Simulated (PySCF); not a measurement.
Gas-phase reaction: 2 (CH3)3Si + 4 CH3 ⇌ 2 (CH3)3SiH + C4H10 (n-butane)

Computed with PySCF and rigid-rotor harmonic-oscillator thermochemistry at 1 bar. S°(298 K) at PBE0/def2-TZVP differs from the NASA 1993 table for C4H10 (n-butane) (-9 J/mol/K); whether the harmonic model or the table's entry is off was not settled. † marks an energy on the PBE0/def2-TZVP geometry and frequencies; other levels use their own. 6-31G* has spherical d functions here. Open shells (unrestricted): (CH3)3Si (multiplicity 2), CH3 (multiplicity 2); the rest are closed-shell singlets. (CH3)3Si: computed as isolated molecules; such fragments, hydroxides, amides, oligomers or adducts are transient or little studied in the gas. The harmonic model lacks anharmonicity and excited electronic states, which grow with temperature; levels with a mode under 35 cm⁻¹ are left out. Internal rotation in (CH3)3Si, (CH3)3SiH, C4H10 (n-butane) is treated as a harmonic vibration of one conformer, which makes the entropy rough.

ΔH° and ΔS° at 298 K: HF/6-31G* -743 kJ, -505 J/K; HF/def2-TZVP† -717 kJ, -490 J/K; PBE/def2-SVP -1069 kJ, -495 J/K; PBE/def2-TZVP† -1023 kJ, -490 J/K; PBE0/def2-SVP† -1058 kJ, -490 J/K; r2SCAN/def2-TZVP† -963 kJ, -490 J/K.

Task: With the heat capacities included, give log10 K (1 bar) at 500, 1000, 1200, 1600, 2500 K from HF/6-31G*, HF/def2-TZVP†, PBE/def2-SVP, PBE/def2-TZVP†, PBE0/def2-SVP†, r2SCAN/def2-TZVP†.

Result: 
```
T (K)  HF/6-31G*  HF/def2-TZVP†  PBE/def2-SVP  PBE/def2-TZVP†  PBE0/def2-SVP†  r2SCAN/def2-TZVP†
-----  ---------  -------------  ------------  --------------  --------------  -----------------
500         50.9           49.1          85.5            81.0            84.6               74.8
1000        11.5           11.2          29.3            27.2            29.0               24.1
1200         5.0            5.0          20.1            18.3            19.8               15.7
1600        -3.0           -2.6           8.6             7.4             8.5                5.4
2500       -11.4          -10.6          -3.5            -4.2            -3.5               -5.4
```
